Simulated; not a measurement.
Process, species as SMILES: C[Si](C)(C)C[SiH3] → CC(C)C([SiH3])[SiH3]
Structures are relaxed separately at B3LYP-D3(BJ)/def2-TZVP, one conformer each, not searched for the lowest. Frequencies are from the program.

Quantity: isomerisation energy (0 K, with B3LYP-D3(BJ) harmonic zero-point energies), in kcal/mol. Cores are frozen in the correlated levels unless marked. Spin-orbit coupling is left out. No relativistic terms. CBS(X,Y): correlation extrapolated as X^-3; Hartree-Fock from the larger set. The bracket is a focal-point correction in the basis named.

| level | program | isomerisation energy (kcal/mol) |
|---|---|---|
| HF/STO-3G | unnamed code | 38.9 |
| HF/aug-cc-pV(T+d)Z | unnamed code | 34.1 |
| revPBE-D4/def2-TZVPD | unnamed code + dftd4 | 32.6 |
| B97M-V/def2-TZVPD | unnamed code | 35.6 |
| PBE0/STO-3G | unnamed code | 36.3 |
| PBE0-D3(BJ)/def2-TZVPD | unnamed code + dftd3 | 34.2 |
| PBE0-D4/def2-TZVPD | unnamed code + dftd4 | 34.3 |
| r2SCANh-D4/def2-TZVPD | unnamed code + dftd4 | 36.0 |
| MP2/STO-3G | unnamed code | 35.3 |
| MP2/aug-cc-pV(T+d)Z | unnamed code | 33.8 |
| MP2/cc-pV(T+d)Z | unnamed code | 33.9 |
| MP2/cc-pVTZ | unnamed code | 33.3 |
| RI-MP2/aug-cc-pV(T+d)Z | unnamed code | 33.8 |
| RI-MP2/cc-pV(T+d)Z | unnamed code | 33.9 |
| RI-MP2/cc-pV(Q+d)Z | unnamed code | 34.4 |
| SCS-MP2/cc-pV(D+d)Z | unnamed code | 25.5 |
| SCS-MP2/cc-pVTZ | unnamed code | 31.8 |
| CCSD/6-31G | unnamed code | 30.7 |
| CCSD(T)/6-31G* | unnamed code | 27.7 |
| CCSD(T)/aug-cc-pV(T+d)Z | unnamed code | 33.0 |
| RI-MP2/CBS(aug-cc-pV(T+d)Z,aug-cc-pV(Q+d)Z)+[CCSD(T)-MP2]/aug-cc-pV(T+d)Z | unnamed code | 34.3 |
